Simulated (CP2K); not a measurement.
# Several settings converged on Li (Im-3m, 1 atom in the cell)

```xyz
1
Lattice="3.0315 0.0000 0.0000 -1.0105 2.8581 0.0000 -1.0105 -1.4291 2.4752" Properties=species:S:1:pos:R:3 pbc="T T T"
Li     0.0000     0.0000     0.0000
```

Base method: PBEsol, GPW, DZVP-MOLOPT-SR-GTH basis, GTH-PBE potentials (GTH_POTENTIALS) run with CP2K.

Base settings: CUTOFF = 400 Ry; REL_CUTOFF = 50 Ry; SMEAR/METHOD = GAUSSIAN; SIGMA = 0.1 eV; KPOINTS/SCHEME = MACDONALD 6 6 6 0.08333333333 0.08333333333 0.08333333333; XC_FUNCTIONAL = PBE:PBESOL; Li/BASIS_SET = DZVP-MOLOPT-SR-GTH-q3; Li/POTENTIAL = GTH-PBE-q3; METHOD = GPW; EPS_DEFAULT = 1e-11.

**The k-point mesh at a smearing width of 0.3 eV**

In this ladder: SIGMA = 0.3 eV.

| KPOINTS/SCHEME | free energy less the last step's (meV/atom) | pressure (GPa) |
|---|---|---|
| MONKHORST-PACK 5 5 5 | -10.54 | -0.30 |
| MACDONALD 6 6 6 0.08333333333 0.08333333333 0.08333333333 | 18.20 | -0.16 |
| MONKHORST-PACK 7 7 7 | -3.08 | -0.26 |
| MACDONALD 8 8 8 0.0625 0.0625 0.0625 | 5.63 | -0.24 |
| MACDONALD 12 12 12 0.04166666667 0.04166666667 0.04166666667 | 1.27 | -0.24 |
| MACDONALD 14 14 14 0.03571428571 0.03571428571 0.03571428571 | 0.00 | -0.25 |

Coarsest KPOINTS/SCHEME that holds the free energy within 5 meV/atom of the last step, with all finer ones: MACDONALD 12 12 12 0.04166666667 0.04166666667 0.04166666667; the step before is off by 5.6 meV/atom.

Coarsest KPOINTS/SCHEME that holds the pressure within 0.05 GPa of the last step, with all finer ones: MONKHORST-PACK 7 7 7; the step before is off by 0.10 GPa.

**The width of Methfessel-Paxton smearing**

In this ladder: SMEAR/METHOD = METHFESSEL_PAXTON; KPOINTS/SCHEME = MACDONALD 10 10 10 0.05 0.05 0.05.

Narrow widths need finer meshes than wide ones, so the last steps can hold mesh noise.

| SIGMA | free energy less the last step's (meV/atom) |
|---|---|
| 1 eV | -12.48 |
| 0.5 eV | -4.88 |
| 0.3 eV | -1.91 |
| 0.2 eV | -0.59 |
| 0.1 eV | -0.03 |
| 0.05 eV | 0.00 |

Widest SIGMA that holds the free energy within 1 meV/atom of the last step, with all finer ones: 0.2 eV; the step before is off by 1.9 meV/atom.

On the base run: the starting cell has typed, rounded lattice constants, without a prior relaxation at this level. Its lattice was rescaled by up to half a per cent. Values carry the incompleteness of an atom-centred basis. Without a gap this mesh is coarse (it stands for a supercell whose shortest vector is 18 Å).
